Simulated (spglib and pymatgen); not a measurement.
```cif
data_Ca3LaSi8
_chemical_formula_sum 'Ca3 La1 Si8'
_space_group_name_H-M_alt 'P-4m2'
_space_group_IT_number 115
_space_group_name_Hall 'P -4 -2'
_cell_length_a 4.31369
_cell_length_b 4.31369
_cell_length_c 13.50640
_cell_angle_alpha 90.000
_cell_angle_beta 90.000
_cell_angle_gamma 90.000
loop_
_atom_site_label
_atom_site_type_symbol
_atom_site_symmetry_multiplicity
_atom_site_Wyckoff_symbol
_atom_site_fract_x
_atom_site_fract_y
_atom_site_fract_z
_atom_site_occupancy
Ca1 Ca 1 d 0.00000 0.00000 0.50000 1
Ca2 Ca 2 g 0.00000 0.50000 0.25094 1
La1 La 1 b 0.50000 0.50000 0.00000 1
Si1 Si 2 e 0.00000 0.00000 0.08519 1
Si2 Si 2 f 0.50000 0.50000 0.41510 1
Si3 Si 2 g 0.50000 0.00000 0.16468 1
Si4 Si 2 g 0.50000 0.00000 0.33509 1
```

**Question.** Describe the stacking of atomic layers parallel to (101) and the surface mesh of an ideal cut.

**Answer.** Surface mesh 4.314 Å × 14.179 Å, angle 90.0°, area 61.16 Å². The stacking repeats (up to a lateral shift) every 4.109 Å. Layers (atoms within 0.1 Å grouped), per mesh:

```
layer  height (Å)  atoms  gap to next (Å)
-----  ----------  -----  ---------------
1            0.00  La Ca             0.68
2            0.68    Si2             0.70
3            1.38    Si2             0.33
4            1.71    Si2             0.70
5            2.40    Si2             0.68
6            3.08    Ca2             1.03
```

Structure: Materials Project mp-1227663, relaxed with DFT. Analysis: spglib and pymatgen, 0.01 Å.
